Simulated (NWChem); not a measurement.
Species: CH₃Cl₂InS; SMILES C[S][In]([Cl])[Cl]

```xyz
8

In     0.0409     0.2627     0.0000
Cl     0.9584     2.4067     0.0000
Cl    -2.2974     0.1093     0.0000
S      1.3311    -1.7331     0.0000
C      0.0211    -3.0074     0.0000
H     -0.6076    -2.9509     0.8978
H      0.5507    -3.9703     0.0000
H     -0.6076    -2.9509    -0.8978
```
Atoms are numbered in this order, from 1.

Computed with NWChem. Geometry: optimised at PBE0/def2-SVP (def2 core potentials past Kr). Not confirmed as a minimum by frequencies.

For level TPSS/3-21G, non-relativistic:

- highest occupied level (eV): -6.69
- orbital gap (eV): 3.42
- dipole (D): 2.99

How do the values read with level TPSS/STO-3G, non-relativistic instead?


- highest occupied level (eV) = -3.46
- orbital gap (eV) = 4.14
- dipole (D) = 3.38
